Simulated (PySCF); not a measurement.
Homolysis of single bonds, series Al F-H. Gas-phase values, no solvent. Strings in code marks are SMILES.

Computed with PBE-D3(BJ)/def2-TZVP // PBE0-D3(BJ)/def2-TZVP in PySCF. 

```
species                          dipole moment (D)
-------------------------------  -----------------
radical fragment (`[F][Al][F]`)               1.68
whole molecule (`[F][AlH][F]`)                1.27
radical fragment (`[F][AlH]`)                 1.46
whole molecule (`[F][AlH2]`)                  1.27
radical fragment (`[AlH2]`)                   0.39
whole molecule (`[AlH3]`)                        ?
```

Question: What belongs in the gaps?

Answer: 
- whole molecule (`[AlH3]`), dipole moment (D): 0.00
